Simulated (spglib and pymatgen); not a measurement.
# Mg2V2CuO8: one structure

This cell was written in a non-standard basis with a shifted origin.

```yaml
crystal:
  lattice:
    - [-2.73573, 0.00000, 5.62041]
    - [6.47417, 8.21319, 0.00000]
    - [-2.73573, 8.21319, 5.62041]
  atoms:
    - { symbol: Cu, position: [0.60057, 0.31702, 0.67047] }
    - { symbol: Cu, position: [0.60057, 0.31702, 0.17047] }
    - { symbol: Mg, position: [0.19687, 0.04666, 0.69112] }
    - { symbol: Mg, position: [0.50369, 0.58738, 0.65040] }
    - { symbol: Mg, position: [0.00427, 0.58738, 0.64982] }
    - { symbol: Mg, position: [0.69745, 0.04666, 0.69054] }
    - { symbol: O, position: [0.09305, 0.81952, 0.93775] }
    - { symbol: O, position: [0.93306, 0.07154, 0.91905] }
    - { symbol: O, position: [0.68475, 0.54276, 0.44194] }
    - { symbol: O, position: [0.35310, 0.30843, 0.41633] }
    - { symbol: O, position: [0.10809, 0.81452, 0.40319] }
    - { symbol: O, position: [0.37350, 0.32561, 0.89915] }
    - { symbol: O, position: [0.56853, 0.81452, 0.44275] }
    - { symbol: O, position: [0.26188, 0.56250, 0.92809] }
    - { symbol: O, position: [0.82764, 0.30843, 0.44179] }
    - { symbol: O, position: [0.84804, 0.32561, 0.92461] }
    - { symbol: O, position: [0.67917, 0.54276, 0.94752] }
    - { symbol: O, position: [0.93926, 0.07154, 0.41285] }
    - { symbol: O, position: [0.26808, 0.56250, 0.42189] }
    - { symbol: O, position: [0.51639, 0.09128, 0.89900] }
    - { symbol: O, position: [0.52197, 0.09128, 0.39342] }
    - { symbol: O, position: [0.63261, 0.81952, 0.89819] }
    - { symbol: V, position: [0.35237, 0.55972, 0.05387] }
    - { symbol: V, position: [0.84877, 0.07432, 0.28707] }
    - { symbol: V, position: [0.60457, 0.55972, 0.30167] }
    - { symbol: V, position: [0.59657, 0.07432, 0.03927] }
```

Task: What is the symmetry of this crystal? Give space group, standard cell and sites.

Result: Monoclinic, point group 2/m, Pearson symbol mP26; the primitive cell holds 26 atoms. Sites, in one of the equivalent choices of origin:

Space group P2₁/c (No. 14); a = 6.474 Å, b = 8.213 Å, c = 6.251 Å, α = 90.00°, β = 115.95°, γ = 90.00°

| atom | site | symmetry | x | y | z |
|---|---|---|---|---|---|
| Mg | 4e | 1 | 0.2296 | 0.7503 | 0.1169 |
| V | 4e | 1 | 0.2573 | 0.3739 | 0.3648 |
| Cu | 2d | -1 | 0.5000 | 0.0000 | 0.5000 |
| O | 4e | 1 | 0.5086 | 0.2627 | 0.0016 |
| O | 4e | 1 | 0.0025 | 0.7698 | 0.2598 |
| O | 4e | 1 | 0.2545 | 0.0031 | 0.0811 |
| O | 4e | 1 | 0.2743 | 0.4972 | 0.1443 |

The structure is the DFT-relaxed one (GGA, GGA+U or r2SCAN) of Materials Project entry mp-1193941. Analysis: spglib and pymatgen, 0.01 Å.
